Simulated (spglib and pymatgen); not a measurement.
Space group P2₁/c (No. 14); a = 5.6885 Å, b = 10.4844 Å, c = 9.9608 Å, α = γ = 90.00°, β = 92.07°

| atom | site | symmetry | x | y | z |
|---|---|---|---|---|---|
| Ba | 4e | 1 | 0.2620 | 0.8334 | 0.0061 |
| Ca | 4e | 1 | 0.2921 | 0.4092 | 0.1791 |
| Cu | 4e | 1 | 0.1905 | 0.1231 | 0.3105 |
| F | 4e | 1 | 0.0972 | 0.5807 | 0.1058 |
| F | 4e | 1 | 0.6620 | 0.4674 | 0.1302 |
| F | 4e | 1 | 0.4664 | 0.2035 | 0.2381 |
| F | 4e | 1 | 0.0878 | 0.0408 | 0.1473 |
| F | 4e | 1 | 0.2838 | 0.2025 | 0.4799 |
| F | 4e | 1 | 0.0111 | 0.2718 | 0.2485 |
| F | 4e | 1 | 0.3919 | 0.4581 | 0.3837 |

Q: List all atoms of the conventional cell.

A: 40 atoms, in fractional coordinates:

```csv
atom,x,y,z
Ba,0.2620,0.6667,0.5061
Ba,0.2620,0.8333,0.0061
Ba,0.7380,0.1667,0.9939
Ba,0.7380,0.3333,0.4939
Ca,0.2921,0.0908,0.6791
Ca,0.2921,0.4092,0.1791
Ca,0.7079,0.5908,0.8209
Ca,0.7079,0.9092,0.3209
Cu,0.1905,0.1231,0.3105
Cu,0.1905,0.3769,0.8105
Cu,0.8095,0.6231,0.1895
Cu,0.8095,0.8769,0.6895
F,0.0972,0.5807,0.1058
F,0.0972,0.9193,0.6058
F,0.9028,0.0807,0.3942
F,0.9028,0.4193,0.8942
F,0.3380,0.5326,0.8698
F,0.3380,0.9674,0.3698
F,0.6620,0.0326,0.6302
F,0.6620,0.4674,0.1302
F,0.4664,0.2035,0.2381
F,0.4664,0.2965,0.7381
F,0.5336,0.7035,0.2619
F,0.5336,0.7965,0.7619
F,0.0878,0.0408,0.1473
F,0.0878,0.4592,0.6473
F,0.9122,0.5408,0.3527
F,0.9122,0.9592,0.8527
F,0.2838,0.2025,0.4799
F,0.2838,0.2975,0.9799
F,0.7162,0.7025,0.0201
F,0.7162,0.7975,0.5201
F,0.0111,0.2282,0.7485
F,0.0111,0.2718,0.2485
F,0.9889,0.7282,0.7515
F,0.9889,0.7718,0.2515
F,0.3919,0.0419,0.8837
F,0.3919,0.4581,0.3837
F,0.6081,0.5419,0.6163
F,0.6081,0.9581,0.1163
```

Structure: Materials Project mp-1044511, relaxed with DFT. By spglib and pymatgen, symprec 0.01 Å.
